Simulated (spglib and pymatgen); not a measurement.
The cell below is in an arbitrary setting: basis, origin, orientation and order of atoms are not standard.

```yaml
crystal:
  lattice:
    - [-0.83131, 10.58458, 4.30730]
    - [-5.29922, -13.45405, 1.37225]
    - [4.08598, 5.69473, 3.64028]
  atoms:
    - { symbol: As, position: [0.39897, 0.58967, 0.29968] }
    - { symbol: As, position: [0.00457, 0.41697, 0.06988] }
    - { symbol: As, position: [0.16877, 0.83107, 0.62008] }
    - { symbol: As, position: [0.49647, 0.37667, 0.16898] }
    - { symbol: As, position: [0.56317, 0.00377, 0.84988] }
    - { symbol: As, position: [0.07127, 0.04407, 0.75078] }
    - { symbol: Co, position: [0.46907, 0.34767, 0.56048] }
    - { symbol: Co, position: [0.09867, 0.07307, 0.35928] }
    - { symbol: Co, position: [0.61197, 0.14927, 0.40278] }
    - { symbol: Co, position: [0.95577, 0.27147, 0.51698] }
    - { symbol: Na, position: [0.58747, 0.75947, 0.90068] }
    - { symbol: Na, position: [0.98027, 0.66127, 0.01908] }
    - { symbol: O, position: [0.14187, 0.29457, 0.78648] }
    - { symbol: O, position: [0.43347, 0.95127, 0.47168] }
    - { symbol: O, position: [0.75317, 0.33607, 0.32898] }
    - { symbol: O, position: [0.53347, 0.58257, 0.95678] }
    - { symbol: O, position: [0.42587, 0.12617, 0.13328] }
    - { symbol: O, position: [0.13427, 0.46947, 0.44808] }
    - { symbol: O, position: [0.57957, 0.48547, 0.42118] }
    - { symbol: O, position: [0.23697, 0.22937, 0.22378] }
    - { symbol: O, position: [0.55527, 0.95787, 0.99968] }
    - { symbol: O, position: [0.03427, 0.83817, 0.96298] }
    - { symbol: O, position: [0.68337, 0.31307, 0.77228] }
    - { symbol: O, position: [0.98817, 0.93527, 0.49858] }
    - { symbol: O, position: [0.02497, 0.84917, 0.63458] }
    - { symbol: O, position: [0.40297, 0.80047, 0.63248] }
    - { symbol: O, position: [0.81457, 0.08467, 0.59078] }
    - { symbol: O, position: [0.88437, 0.10767, 0.14748] }
    - { symbol: O, position: [0.54277, 0.57157, 0.28518] }
    - { symbol: O, position: [0.16477, 0.62027, 0.28728] }
    - { symbol: O, position: [0.33077, 0.19137, 0.69598] }
    - { symbol: O, position: [0.01247, 0.46287, 0.92008] }
```

Q: Determine the space group and list the independent atoms.

A: Triclinic, point group -1, Pearson symbol aP32; the primitive cell holds 32 atoms. Sites, in one of the equivalent choices of origin:

Space group P-1 (No. 2); a = 6.9667 Å, b = 7.8979 Å, c = 8.8360 Å, α = 107.27°, β = 108.86°, γ = 100.66°

```tsv
atom	site	symmetry	x	y	z
Na	2i	1	0.2545	0.3047	0.4509
Co	2i	1	0.8892	0.1679	0.0611
Co	2i	1	0.4521	0.6485	0.1373
As	2i	1	0.0141	0.3759	0.7934
As	2i	1	0.4537	0.2554	0.1663
As	2i	1	0.7642	0.0756	0.3793
O	2i	1	0.1564	0.7127	0.1257
O	2i	1	0.5659	0.1980	0.0190
O	2i	1	0.7262	0.6004	0.0842
O	2i	1	0.3774	0.1257	0.6278
O	2i	1	0.6023	0.2230	0.3612
O	2i	1	0.4794	0.4819	0.2751
O	2i	1	0.0239	0.4363	0.2525
O	2i	1	0.9087	0.0795	0.2591
O	2i	1	0.2032	0.1092	0.1027
O	2i	1	0.0290	0.7984	0.4099
```

The structure is the DFT-relaxed one (GGA, GGA+U or r2SCAN) of Materials Project entry mp-1194999. (spglib and pymatgen; tolerance 0.01 Å.)
